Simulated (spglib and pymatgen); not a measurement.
**Ti3Al5: one structure**

```cif
data_Al5Ti3
_chemical_formula_sum 'Ti3 Al5'
_space_group_name_H-M_alt 'Pmmm'
_space_group_IT_number 47
_space_group_name_Hall '-P 2 2'
_cell_length_a 3.90101
_cell_length_b 4.01394
_cell_length_c 8.08329
_cell_angle_alpha 90.000
_cell_angle_beta 90.000
_cell_angle_gamma 90.000
loop_
_atom_site_label
_atom_site_type_symbol
_atom_site_symmetry_multiplicity
_atom_site_Wyckoff_symbol
_atom_site_fract_x
_atom_site_fract_y
_atom_site_fract_z
_atom_site_occupancy
Ti1 Ti 2 r 0.00000 0.50000 0.26507 1
Ti2 Ti 1 f 0.50000 0.50000 0.00000 1
Al1 Al 1 a 0.00000 0.00000 0.00000 1
Al2 Al 1 c 0.00000 0.00000 0.50000 1
Al3 Al 1 h 0.50000 0.50000 0.50000 1
Al4 Al 2 s 0.50000 0.00000 0.24223 1
```

Problem. Which lines does a powder of this crystal give with Cu Kα radiation (λ = 1.54184 Å)?

Solution. Simulated powder pattern, Cu Kα, λ = 1.54184 Å (kinematic, ideal powder, no thermal factors, no anomalous dispersion; the 30 strongest lines at most, above 1 %, up to 2θ = 90°):

| 2θ (°) | I/Imax (%) | hkl |
|---|---|---|
| 10.95 | 1.5 | (001) |
| 22.15 | 5.8 | (010) |
| 25.35 | 2.3 | (101) |
| 31.88 | 4.3 | (102) |
| 33.91 | 1.4 | (111) |
| 39.16 | 100 | (112) |
| 40.31 | 1.8 | (013) |
| 44.85 | 16 | (004) |
| 45.18 | 16 | (020) |
| 46.56 | 15 | (200) |
| 56.36 | 1.3 | (122) |
| 65.55 | 9.5 | (024) |
| 66.64 | 9.0 | (204) |
| 66.89 | 9.4 | (220) |
| 78.86 | 10 | (116) |
| 79.33 | 11 | (132) |
| 81.34 | 10 | (312) |
| 84.18 | 9.0 | (224) |

Structure: Materials Project mp-1217092, relaxed with DFT. (spglib and pymatgen; tolerance 0.01 Å.)
